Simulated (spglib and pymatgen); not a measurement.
# HoBi2IO4 in P4/mmm

```cif
data_Bi2HoIO4
_chemical_formula_sum 'Ho1 Bi2 I1 O4'
_space_group_name_H-M_alt 'P4/mmm'
_space_group_IT_number 123
_space_group_name_Hall '-P 4 2'
_cell_length_a 3.93737
_cell_length_b 3.93737
_cell_length_c 9.68704
_cell_angle_alpha 90.000
_cell_angle_beta 90.000
_cell_angle_gamma 90.000
loop_
_atom_site_label
_atom_site_type_symbol
_atom_site_symmetry_multiplicity
_atom_site_Wyckoff_symbol
_atom_site_fract_x
_atom_site_fract_y
_atom_site_fract_z
_atom_site_occupancy
Ho1 Ho 1 a 0.00000 0.00000 0.00000 1
Bi1 Bi 2 h 0.50000 0.50000 0.25646 1
I1 I 1 b 0.00000 0.00000 0.50000 1
O1 O 4 i 0.00000 0.50000 0.14152 1
```

Q: Describe the stacking of atomic layers parallel to (100) and the surface mesh of an ideal cut.

A: Surface mesh 3.937 Å × 9.687 Å, angle 90.0°, area 38.14 Å². The stacking repeats (up to a lateral shift) every 3.937 Å. Layers (atoms within 0.1 Å grouped), per mesh:

```json
[
 {"layer": "1", "height (Å)": "0.00", "atoms": "Bi2 O2", "gap to next (Å)": "1.97"},
 {"layer": "2", "height (Å)": "1.97", "atoms": "Ho I O2", "gap to next (Å)": "1.97"}
]
```

The structure is the DFT-relaxed one (GGA, GGA+U or r2SCAN) of Materials Project entry mp-551101. Worked out with spglib and pymatgen to 0.01 Å.
